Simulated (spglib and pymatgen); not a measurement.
**ScSnPt structure problem**

An unreduced description of a crystal follows.

```
ScSnPt
1.0
    7.39408     0.00000     7.43651
   -7.39408     0.00000     0.00000
   11.09112    -6.40346     7.43651
Pt Sc Sn
6 6 6
Direct
  0.20754   0.71397   0.30632
  0.82684   0.33326   0.97298
  0.77946   0.28589   0.30632
  0.32684   0.83326   0.97298
  0.94613   0.45256   0.63965
  0.37421   0.88064   0.63965
  0.43979   0.73817   0.36003
  0.23175   0.31540   0.56807
  0.71389   0.85112   0.58593
  0.34470   0.42835   0.95512
  0.80898   0.94621   0.99084
  0.92193   0.22031   0.37789
  0.07684   0.85515   0.97298
  0.84873   0.81137   0.70109
  0.34873   0.31137   0.70109
  0.30495   0.08326   0.24487
  0.57684   0.35515   0.97298
  0.80495   0.58326   0.24487
```

Find the space group, the conventional cell and the occupied Wyckoff positions.

Hexagonal, point group -6m2, Pearson symbol hP18; the primitive cell holds 18 atoms. Sites, in one of the equivalent choices of origin:

Space group P-62c (No. 190); a = b = 7.3941 Å, c = 7.4365 Å, α = β = 90.00°, γ = 120.00°

```csv
atom,site,symmetry,x,y,z
Sc,6h,m..,0.4049,0.0179,0.2500
Sn,6g,.2.,0.2719,0.2719,0.0000
Pt,2b,-6..,0.0000,0.0000,0.2500
Pt,4f,3..,0.3333,0.6667,0.0360
```

Structure: Materials Project mp-18198, relaxed with DFT. By spglib and pymatgen, symprec 0.01 Å.
